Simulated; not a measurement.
# NbTlN2 (built on the sites of a database entry of NaNbN2): a soft mode frozen in, part 2 of 3

Which phase does NbTlN2 (built on the sites of a database entry of NaNbN2) fall into along its unstable mode, and how much energy does it gain?

DFT LDA, scalar-relativistic, plane waves, PAW.

So far, highest frequency on the path or at a solved wavevector (cm⁻¹): step 2 (the dispersion) 683. Also lowest frequency on the path (cm⁻¹): step 2 -104.

The structure was built from a prototype and need not be the compound's stable phase.

## (4) The mode frozen in, largest atomic shift 0.04 Å

The atoms are moved along the unstable eigenvector, the largest shift by 0.04 Å, with the cell fixed.

input.yaml reads:

```yaml
crystal:
  lattice:
    - [1.562221081, 0.9019487616, 6.5143275411]
    - [-1.562221081, 0.9019487616, 6.5143275411]
    - [0.0, -1.8038975233, 6.5143275411]
  atoms:
    - { symbol: Tl, position: [0.4995503391, 0.5002248305, 0.5002248305] }
    - { symbol: Nb, position: [0.0054466364, -0.0027233182, -0.0027233182] }
    - { symbol: "N", position: [0.7062718642, 0.7284460728, 0.7284460728] }
    - { symbol: "N", position: [0.2641625244, 0.286336733, 0.286336733] }
kpoints:
  mp_grid: { grid: [12, 12, 12] }
hamiltonian:
  xc: lda
scf:
  occupations: { method: gaussian, width: 0.02 }
output:
  forces: true
  stress: true
  eigenvalues: true
```

Run with:

```bash
$ dft run input.yaml --threads 8 --pin off --max-ram 14336MiB --backend cpu --events-out ev --progress --plain --runs-dir out
```

Numbers of over 12 decimals in the logs are rounded to 6 here.

Output:

```text
[...]
Crystal: 4 atoms, lattice volume = 55.074 Å³
Basis set: ecut = 420 eV, 1077 PW (Γ), FFT grids on a1−a3, a2−a3, a3
Bands: 22, of which v1, the nominal top of the filled ones, is band 18 counted from 1 (17 counted from 0)
Symmetry: 2 space group operations
[...]
k-points: 476 of 1728 (time reversal used)
[...]
--- Band table (eV; the first three rows and the last of 476) ---
  k-point 0: bands = [... 14 lower, 9.8875, 10.5547, 12.7916, 12.7990, 14.4401, 14.4418, 16.8468, 18.4199]
  k-point 1: bands = [... 14 lower, 9.9204, 11.0211, 12.1998, 12.6094, 14.4364, 14.9537, 16.8838, 18.1236]
  k-point 2: bands = [... 14 lower, 9.9923, 11.2181, 11.9537, 12.1231, 14.6134, 15.5262, 16.8560, 17.6558]
  k-point 475: bands = [... 14 lower, 8.5312, 12.8422, 12.8432, 13.3442, 14.4334, 14.4453, 16.2112, 17.2608]
[key lines of the parts left out:]
SCF converged after 6 iterations
Free energy (F): -16338.625418 eV
Fermi energy:    13.407459 eV
P = ⅓ Tr σ = 0.2374 GPa (2.374 kbar)
```

It took 5 s on 8 threads of Arm Neoverse V2, shared host; peak memory 0.84 GiB.

Numbers from this step:

```
pressure                         : 0.2374 GPa
gap on the k-mesh                : 0.1286 eV
energy from the undistorted cell : -0.152 meV/atom
```

The energy, extrapolated to zero smearing, is -0.15 meV/atom against the undistorted cell.

The run ends at a pressure of 0.24 GPa, with forces up to 0.039 eV/Å.

## (5) Energy along the mode, all amplitudes (two of the runs are shown above)

An imaginary frequency means negative curvature, so the energy should fall and then rise again as anharmonic terms take over.

Numbers from this step:

```yaml
depth_at_the_lowest_point_sampled: 0.152 meV/atom
largest_atomic_shift_at_that_point: 0.04 Å
```

Table of energy from the parent by largest atomic shift:

```tsv
largest atomic shift (Å)	energy from the parent (meV/atom)
0.0000	0
0.0400	-0.152
0.0800	0.155
0.1400	5.75
```

Displacement at unit largest shift by atom:

```tsv
atom	x (Å)	y (Å)	z (Å)	size
Tl1	-0.026	-0.015	0.000	0.030
Nb2	0.319	0.184	0.000	0.368
N3	-0.866	-0.500	0.000	1.000
N4	-0.866	-0.500	0.000	1.000
```

The lowest of the steps tried is at 0.04 Å, 0.152 meV/atom below the parent; the bottom of the well need not coincide with a step.

## (6) Relaxing from the distorted cell

Starting from the lowest point found, all atoms and the cell are let go, so that strain and other modes of the same symmetry can join in.

input.yaml, as its differences from that of step 4:

```diff
@@ -20 +20,6 @@
   eigenvalues: true
+relax:
+  adjacent_minimum: "off"
+  f_tol: 0.002
+  max_steps: 120
+  cell: { stress_tol: 0.03 }
```

Output:

```text
[...]
Crystal: 4 atoms, lattice volume = 55.074 Å³
Basis set: ecut = 420 eV, 1077 PW (Γ), FFT grids on a1−a3, a2−a3, a3
Bands: 22, of which v1, the nominal top of the filled ones, is band 18 counted from 1 (17 counted from 0)
Symmetry: 2 space group operations
[...]
k-points: 476 of 1728 (time reversal used)
[...]
SCF iter   1: F=—  HF=-16338.636230 eV  |F-HF|=—  |Δ(HF+E_count)|=         —  Δρ=9.31e-3  dr2=4.50e-2  ethr=1.77e-3  ⟨swp⟩=6.0  Hψ=50787  notcnv=0
[...]
SCF iter   6: F=-16338.625418 eV  HF=-16338.625418 eV  |F-HF|=5.01e-9  |Δ(HF+E_count)|=   2.16e-7  Δρ=1.12e-5  dr2=2.81e-8  ethr=2.78e-10  ⟨swp⟩=3.0  Hψ=40710  notcnv=0
SCF 1 converged in 6 iterations: F = -16338.625418 eV  dr2 = 2.81e-8
[...]
relax step   1: F+E_penalty+E_count = -16338.62541782 eV  Δ(F+E_penalty+E_count) = +0.000e0 eV  max|allowed force component| = 2.795e-2 eV/Å  Δτ_max = 0.0000 Å  P = +0.237 GPa  Ω = 55.074 Å³  (6 SCF iters, dr2 threshold 1.00e-7 eV, accepted)
Crystal: 4 atoms, lattice volume = 55.162 Å³
Basis set: ecut = 420 eV, 1089 PW (Γ), FFT grids on a1−a3, a2−a3, a3
[...]
SCF iter   6: F=-16338.625351 eV  HF=-16338.625351 eV  |F-HF|=1.29e-10  |Δ(HF+E_count)|=  2.07e-10  Δρ=7.84e-7  dr2=2.05e-10  ethr=4.68e-12  ⟨swp⟩=1.0  Hψ=29068  notcnv=0
SCF 2 converged in 6 iterations: F = -16338.625351 eV  dr2 = 2.05e-10
relax step   2: F+E_penalty+E_count = -16338.62535117 eV  Δ(F+E_penalty+E_count) = +6.665e-5 eV  max|allowed force component| = 2.070e-2 eV/Å  Δτ_max = 0.0071 Å  P = -0.086 GPa  Ω = 55.162 Å³  energy of the carried Pulay correction = -2.416e-4 eV  (6 SCF iters, dr2 threshold 4.00e-7 eV, accepted)
Crystal: 4 atoms, lattice volume = 55.111 Å³
Basis set: ecut = 420 eV, 1081 PW (Γ), FFT grids on a1−a3, a2−a3, a3
[...]
SCF iter   6: F=-16338.625552 eV  HF=-16338.625552 eV  |F-HF|=8.79e-10  |Δ(HF+E_count)|=  1.33e-10  Δρ=1.73e-6  dr2=1.24e-9  ethr=1.43e-11  ⟨swp⟩=2.0  Hψ=33400  notcnv=0
SCF 3 converged in 6 iterations: F = -16338.625552 eV  dr2 = 1.24e-9
relax step   3: F+E_penalty+E_count = -16338.62555151 eV  Δ(F+E_penalty+E_count) = -2.003e-4 eV  max|allowed force component| = 2.359e-2 eV/Å  Δτ_max = 0.0097 Å  P = -0.045 GPa  Ω = 55.111 Å³  energy of the carried Pulay correction = -1.029e-4 eV  (6 SCF iters, dr2 threshold 5.21e-8 eV, accepted)
[... from here on, the SCF cycles and remarks between the steps are left out ...]
relax step   4: F+E_penalty+E_count = -16338.62554927 eV  Δ(F+E_penalty+E_count) = +2.238e-6 eV  max|allowed force component| = 2.344e-2 eV/Å  Δτ_max = 0.0056 Å  P = -0.046 GPa  Ω = 55.132 Å³  energy of the carried Pulay correction = -1.581e-4 eV  (6 SCF iters, dr2 threshold 3.48e-8 eV, accepted)
relax step   5: F+E_penalty+E_count = -16338.62557134 eV  Δ(F+E_penalty+E_count) = -2.206e-5 eV  max|allowed force component| = 2.222e-2 eV/Å  Δτ_max = 0.0102 Å  P = -0.005 GPa  Ω = 55.144 Å³  energy of the carried Pulay correction = -1.911e-4 eV  (6 SCF iters, dr2 threshold 3.54e-8 eV, accepted)
relax step   6: F+E_penalty+E_count = -16338.62560433 eV  Δ(F+E_penalty+E_count) = -3.300e-5 eV  max|allowed force component| = 2.082e-2 eV/Å  Δτ_max = 0.0080 Å  P = +0.019 GPa  Ω = 55.147 Å³  energy of the carried Pulay correction = -1.994e-4 eV  (6 SCF iters, dr2 threshold 3.09e-8 eV, accepted)
relax step   7: F+E_penalty+E_count = -16338.62565419 eV  Δ(F+E_penalty+E_count) = -4.985e-5 eV  max|allowed force component| = 1.783e-2 eV/Å  Δτ_max = 0.0115 Å  P = +0.036 GPa  Ω = 55.158 Å³  energy of the carried Pulay correction = -2.297e-4 eV  (6 SCF iters, dr2 threshold 2.71e-8 eV, accepted)
relax step   8: F+E_penalty+E_count = -16338.62572862 eV  Δ(F+E_penalty+E_count) = -7.443e-5 eV  max|allowed force component| = 2.236e-2 eV/Å  Δτ_max = 0.0150 Å  P = +0.076 GPa  Ω = 55.179 Å³  energy of the carried Pulay correction = -2.872e-4 eV  (6 SCF iters, dr2 threshold 2.26e-8 eV, accepted)
relax step   9: F+E_penalty+E_count = -16338.62572729 eV  Δ(F+E_penalty+E_count) = +1.328e-6 eV  max|allowed force component| = 3.974e-2 eV/Å  Δτ_max = 0.0174 Å  P = +0.128 GPa  Ω = 55.231 Å³  energy of the carried Pulay correction = -4.297e-4 eV  (6 SCF iters, dr2 threshold 1.14e-7 eV, accepted)
relax step  10: F+E_penalty+E_count = -16338.62593572 eV  Δ(F+E_penalty+E_count) = -2.084e-4 eV  max|allowed force component| = 1.762e-2 eV/Å  Δτ_max = 0.0169 Å  P = +0.015 GPa  Ω = 55.266 Å³  energy of the carried Pulay correction = -5.258e-4 eV  (6 SCF iters, dr2 threshold 4.00e-7 eV, accepted)
relax step  11: F+E_penalty+E_count = -16338.62616545 eV  Δ(F+E_penalty+E_count) = -2.297e-4 eV  max|allowed force component| = 1.518e-2 eV/Å  Δτ_max = 0.0317 Å  P = +0.075 GPa  Ω = 55.254 Å³  energy of the carried Pulay correction = -4.919e-4 eV  (6 SCF iters, dr2 threshold 1.11e-7 eV, accepted)
relax step  12: F+E_penalty+E_count = -16338.62603068 eV  Δ(F+E_penalty+E_count) = +1.348e-4 eV  max|allowed force component| = 8.308e-3 eV/Å  Δτ_max = 0.0036 Å  P = -0.041 GPa  Ω = 55.310 Å³  energy of the carried Pulay correction = -6.459e-4 eV  (6 SCF iters, dr2 threshold 3.18e-8 eV, accepted)
relax step  13: F+E_penalty+E_count = -16338.62602759 eV  Δ(F+E_penalty+E_count) = +3.087e-6 eV  max|allowed force component| = 6.128e-3 eV/Å  Δτ_max = 0.0016 Å  P = -0.052 GPa  Ω = 55.317 Å³  energy of the carried Pulay correction = -6.635e-4 eV  (6 SCF iters, dr2 threshold 7.53e-9 eV, accepted)
relax step  14: F+E_penalty+E_count = -16338.62298201 eV  Δ(F+E_penalty+E_count) = +3.046e-3 eV  max|allowed force component| = 2.218e-1 eV/Å  Δτ_max = 0.1389 Å  P = +0.629 GPa  Ω = 55.702 Å³  energy of the carried Pulay correction = -1.710e-3 eV  (7 SCF iters, dr2 threshold 1.17e-8 eV, rejected (line search))
relax step  15: F+E_penalty+E_count = -16338.62613412 eV  Δ(F+E_penalty+E_count) = -1.065e-4 eV  max|allowed force component| = 1.542e-2 eV/Å  Δτ_max = 0.0135 Å  P = -0.056 GPa  Ω = 55.328 Å³  energy of the carried Pulay correction = -6.950e-4 eV  (9 SCF iters, accepted)
relax step  16: F+E_penalty+E_count = -16338.62730522 eV  Δ(F+E_penalty+E_count) = -1.171e-3 eV  max|allowed force component| = 4.666e-2 eV/Å  Δτ_max = 0.0565 Å  P = -0.205 GPa  Ω = 55.423 Å³  energy of the carried Pulay correction = -9.540e-4 eV  (7 SCF iters, dr2 threshold 3.42e-8 eV, accepted)
relax step  17: F+E_penalty+E_count = -16338.62772322 eV  Δ(F+E_penalty+E_count) = -4.180e-4 eV  max|allowed force component| = 6.139e-2 eV/Å  Δτ_max = 0.0664 Å  P = +0.645 GPa  Ω = 55.547 Å³  energy of the carried Pulay correction = -1.290e-3 eV  (6 SCF iters, dr2 threshold 2.34e-7 eV, accepted)
relax step  18: F+E_penalty+E_count = -16338.62832123 eV  Δ(F+E_penalty+E_count) = -5.980e-4 eV  max|allowed force component| = 1.407e-2 eV/Å  Δτ_max = 0.0210 Å  P = -0.040 GPa  Ω = 55.758 Å³  energy of the carried Pulay correction = -1.863e-3 eV  (6 SCF iters, dr2 threshold 4.00e-7 eV, accepted)
relax step  19: F+E_penalty+E_count = -16338.62832129 eV  Δ(F+E_penalty+E_count) = -5.614e-8 eV  max|allowed force component| = 1.412e-2 eV/Å  Δτ_max = 0.0001 Å  P = -0.039 GPa  Ω = 55.758 Å³  energy of the carried Pulay correction = -1.863e-3 eV  (6 SCF iters, dr2 threshold 3.43e-8 eV, accepted)
relax step  20: F+E_penalty+E_count = -16338.62858816 eV  Δ(F+E_penalty+E_count) = -2.669e-4 eV  max|allowed force component| = 1.855e-3 eV/Å  Δτ_max = 0.0052 Å  P = +0.002 GPa  Ω = 55.679 Å³  energy of the carried Pulay correction = -1.648e-3 eV  (6 SCF iters, dr2 threshold 3.35e-8 eV, accepted)
relax step  21: F+E_penalty+E_count = -16338.63033889 eV  Δ(F+E_penalty+E_count) = -1.751e-3 eV  max|allowed force component| = 1.596e-3 eV/Å  Δτ_max = 0.0000 Å  P = +0.047 GPa  Ω = 55.679 Å³  stress off target by 6.95e-2 GPa  SCF on the basis re-selected at this cell (its energy is not comparable with the rows above)  (6 SCF iters)
relax step  22: F+E_penalty+E_count = -16338.63025905 eV  Δ(F+E_penalty+E_count) = +7.984e-5 eV  max|allowed force component| = 7.890e-4 eV/Å  Δτ_max = 0.0018 Å  P = -0.001 GPa  Ω = 55.711 Å³  energy of the carried Pulay correction = -8.605e-5 eV  (6 SCF iters, dr2 threshold 1.21e-8 eV, accepted)
[...]
SCF iter   8: F=-16338.630331 eV  HF=-16338.630331 eV  |F-HF|=1.82e-12  |Δ(HF+E_count)|=    0.00e0  Δρ=7.87e-10  dr2=2.92e-16  ethr=1.00e-12  ⟨swp⟩=2.6  Hψ=31822  notcnv=0
SCF 23 converged in 8 iterations: F = -16338.630331 eV  dr2 = 2.92e-16
relax step  23: F+E_penalty+E_count = -16338.63033125 eV  Δ(F+E_penalty+E_count) = -7.220e-5 eV  max|allowed force component| = 8.077e-4 eV/Å  Δτ_max = 0.0000 Å  P = +0.000 GPa  Ω = 55.711 Å³  stress off target by 1.99e-3 GPa  SCF on the basis re-selected at this cell (its energy is not comparable with the rows above)  (8 SCF iters)
[...]
SCF converged after 8 iterations
Free energy (F): -16338.630331 eV
[...]
Internal energy: -16338.630331 eV  (E = F + TS)
E sigma→0 (E₀):  -16338.630331 eV
Fermi energy:    13.239425 eV
[...]
--- Forces (eV/Å), atoms counted from 1 ---
  atom   1  Tl    -0.00005227    -0.00003018     0.00013351
  atom   2  Nb    -0.00015778    -0.00009110    -0.00016020
  atom   3  N      0.00009144     0.00005279    -0.00078104
  atom   4  N      0.00011858     0.00006846     0.00080767
  max |Σ_I F_I| component: 6.14e-8 eV/Å
--- Stress (GPa, compression-positive) ---
       -0.000676       0.000231      -0.000017
        0.000231      -0.000943      -0.000010
       -0.000017      -0.000010       0.001995
  P = ⅓ Tr σ = 0.0001 GPa (0.001 kbar)
--- Band table (eV; the first three rows and the last of 476) ---
  k-point 0: bands = [... 14 lower, 9.5289, 10.4148, 12.6344, 12.6353, 14.1420, 14.1433, 16.5565, 18.1329]
  k-point 1: bands = [... 14 lower, 9.5829, 10.8457, 12.0991, 12.3023, 14.3340, 14.5261, 16.6182, 17.8696]
  k-point 2: bands = [... 14 lower, 9.6834, 11.0311, 11.7860, 11.8222, 14.4360, 15.1796, 16.6319, 17.4419]
  k-point 475: bands = [... 14 lower, 8.2363, 12.6803, 12.6813, 12.9583, 14.1319, 14.1333, 16.0668, 16.9487]
--- Relaxed structure (21 steps of the walk, 20 accepted, 2 SCFs on fresh bases) ---
  F+E_penalty+E_count = -16338.63033125 eV   max|allowed force component| = 8.077e-4 eV/Å   (the final SCF, on the basis selected at the relaxed cell)
  cell:  # Å, volume = 55.7112 Å³
    - [1.563566, 0.902725, 6.579184]
    - [-1.563399, 0.902695, 6.579148]
    - [5.720860951475743e-5, -1.805291, 6.579148]
  atoms:
    - { symbol: Tl, position: [0.501482, 0.510582, 0.510582] }
    - { symbol: Nb, position: [-0.00587942, 0.00321577, 0.00321577] }
    - { symbol: N, position: [0.710343, 0.719661, 0.719661] }
    - { symbol: N, position: [0.269486, 0.278826, 0.278826] }
```

Run time: 2.4 min. Hardware: 8 threads; peak memory 0.95 GiB; 18 min of CPU time.

Relaxation path (22 of 23):

```tsv
step	energy less that of the first step (eV)	largest force component (eV/Å)	pressure (GPa)	volume (Å³)
1	0.0000	0.0279	0.24	55.07
2	0.0001	0.0207	-0.09	55.16
3	-0.0001	0.0236	-0.04	55.11
4	-0.0001	0.0234	-0.05	55.13
5	-0.0002	0.0222	0.00	55.14
6	-0.0002	0.0208	0.02	55.15
7	-0.0002	0.0178	0.04	55.16
8	-0.0003	0.0224	0.08	55.18
9	-0.0003	0.0397	0.13	55.23
10	-0.0005	0.0176	0.01	55.27
11	-0.0007	0.0152	0.07	55.25
13	-0.0006	0.0061	-0.05	55.32
14	0.0024	0.2218	0.63	55.70
15	-0.0007	0.0154	-0.06	55.33
16	-0.0019	0.0467	-0.20	55.42
17	-0.0023	0.0614	0.65	55.55
18	-0.0029	0.0141	-0.04	55.76
19	-0.0029	0.0141	-0.04	55.76
20	-0.0032	0.0019	0.00	55.68
21*	-0.0049	0.0016	0.05	55.68
22	-0.0048	0.0008	0.00	55.71
23*	-0.0049	0.0008	0.00	55.71
```

Relaxation steps marked * repeat the geometry before them on a plane-wave basis chosen anew for their cell, so energy and pressure can jump there. Other such steps can lie between the rows shown. Relaxation step 14 was tried and not accepted.

The run keeps the 2 symmetry operations that it works with, so distortions that break them were not tested.

```tsv
cell as run	before	after	change
a (Å)	6.759	6.822	+0.9 %
b (Å)	6.759	6.822	+0.9 %
c (Å)	6.759	6.822	+0.9 %
α (°)	26.73	26.50	-0.9 %
β (°)	26.73	26.50	-0.9 %
γ (°)	26.73	26.50	-0.9 %
volume (Å³/atom)	13.77	13.93	+1.2 %
```

The atoms that moved most (Å, as changes of fractional coordinates times the final cell):

```tsv
atom	dx	dy	dz	length
Tl1	-0.013	-0.008	0.149	0.150
N3	0.020	0.012	-0.089	0.092
N4	0.020	0.012	-0.064	0.068
Nb2	-0.027	-0.016	0.004	0.031
```

Final coordinates:

```xyz
4
Lattice="1.5636 0.9027 6.5792 -1.5634 0.9027 6.5791 0.0001 -1.8053 6.5791" Properties=species:S:1:pos:R:3 pbc="T T T"
Tl   -0.0141   -0.0081   10.0177
Nb   -0.0142   -0.0082    0.0036
N    -0.0144   -0.0083   14.1430
N    -0.0145   -0.0084    5.4419
```

This step gave:

| Property | Result |
| --- | --- |
| pressure | 1.25e-4 GPa |
| gap on the k-mesh | 0.4411 eV |
| volume per atom | 13.93 Å³ |

The distorted start has space group Cm; the relaxation ends in R3m.

## (7) The new phase in its own primitive cell

The relaxed structure is symmetrised, reduced to its primitive cell and relaxed tightly, as its phonons need.

input.yaml reads:

```yaml
crystal:
  lattice:
    - [1.5634696116, 0.9026696011, 6.579159727]
    - [-1.5634696116, 0.9026696011, 6.579159727]
    - [0.0, -1.8053392022, 6.579159727]
  atoms:
    - { symbol: Tl, position: [0.5105821804, 0.5105821804, 0.5105821804] }
    - { symbol: Nb, position: [0.0032174074, 0.0032174074, 0.0032174074] }
    - { symbol: "N", position: [0.7195881688, 0.7195881688, 0.7195881688] }
    - { symbol: "N", position: [0.2787457141, 0.2787457141, 0.2787457141] }
kpoints:
  mp_grid: { grid: [12, 12, 12] }
hamiltonian:
  xc: lda
scf:
  occupations: { method: fixed }
output:
  forces: true
  stress: true
  eigenvalues: true
relax:
  adjacent_minimum: "off"
  f_tol: 0.001
  max_steps: 60
  cell: { stress_tol: 0.01 }
```

Output:

```text
[...]
Crystal: 4 atoms, lattice volume = 55.711 Å³
Basis set: ecut = 420 eV, 1095 PW (Γ), FFT grids on a1−a3, a2−a3, a3
Bands: 22, of which v1, the nominal top of the filled ones, is band 18 counted from 1 (17 counted from 0)
Symmetry: 6 space group operations
[...]
k-points: 189 of 1728 (time reversal used)
[...]
cell:  # Å, volume = 55.7109 Å³
    - [1.563470, 0.902670, 6.579159727]
    - [-1.563470, 0.902670, 6.579159727]
    - [0.0, -1.805339, 6.579159727]
  atoms:
    - { symbol: Tl, position: [0.510582, 0.510582, 0.510582] }
    - { symbol: Nb, position: [0.0032174074, 0.0032174074, 0.0032174074] }
    - { symbol: N, position: [0.7195881688, 0.7195881688, 0.7195881688] }
    - { symbol: N, position: [0.2787457141, 0.2787457141, 0.2787457141] }
[key lines of the parts left out:]
SCF converged after 7 iterations
Free energy (F): -16338.630332 eV
Fermi energy:    13.018605 eV
P = ⅓ Tr σ = 0.0013 GPa (0.013 kbar)
```

Wall time 5.7 s (8 threads); peak memory 0.61 GiB.

Little changed from the start: no atom moved by 0.005 Å and no cell edge by 0.1 %.

Numbers from this step:

| Quantity | Value |
| --- | --- |
| pressure | 0.001256 GPa |
| gap on the k-mesh | 0.4412 eV |
| direct gap on mesh | 0.6833 eV |

The largest force component left is 0.76 meV/Å and the pressure is 0.001 GPa, within the tolerances set. The cell now holds 13.93 Å³/atom.

(Part 2 of 3 ends here.)

[Logs are printed without paths, hosts, clocks, repeated set-up lines and the standing remarks that a program may print on its own settings, such as how far it seeks lower states.]

[Hosts, paths, dates, database ids (printed as entryN), source tags and the programs' standing remarks are cut or masked in the printed files.]
